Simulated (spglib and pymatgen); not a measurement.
Cd(InSe2)2: tetragonal, a = 5.9414 Å, b = 5.9414 Å, c = 11.6797 Å, α = 90.00°, β = 90.00°, γ = 90.00°.

**Question.** Compute d for (010) and (232) and their interplanar angle.

**Answer.** d(010) = 5.941 Å, d(232) = 1.586 Å, angle between normals 36.8°; both lie in the zone [1 0 -1].

**Question.** Give the spacings of the planes (201) and (3 -2 3) and the angle between them.

**Answer.** d(201) = 2.879 Å, d(3 -2 3) = 1.518 Å, angle between normals 33.0°; both lie in the zone [2 -3 -4].

**Question.** Compute d for (-1 1 2) and (-2 3 2) and their interplanar angle.

**Answer.** d(-1 1 2) = 3.410 Å, d(-2 3 2) = 1.586 Å, angle between normals 22.4°; both lie in the zone [-4 -2 -1].

Coordinates from mp-22304 of the Materials Project (computed, not measured). (spglib and pymatgen; tolerance 0.01 Å.)
